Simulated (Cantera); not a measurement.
Cantera with NASA thermochemical tables; ideal gases at 1 bar, condensed phases pure. Values are per mole of reaction as written; species without (g) are pure solids or liquids, kept so even where they would boil at 1 bar.

**Question.** Between 300 and 1023 K, where is each reaction favourable under standard conditions?
- 3 LiF(g) + NH₃(g) = 3 HF(g) + Li₃N

**Answer.** 
- 3 LiF(g) + NH₃(g) = 3 HF(g) + Li₃N: ΔG° is 149 kJ at 300 K and 279 kJ at 1023 K; it stays positive (K < 1). ΔH° is 121 kJ and ΔS° -155 J/K at 1023 K.
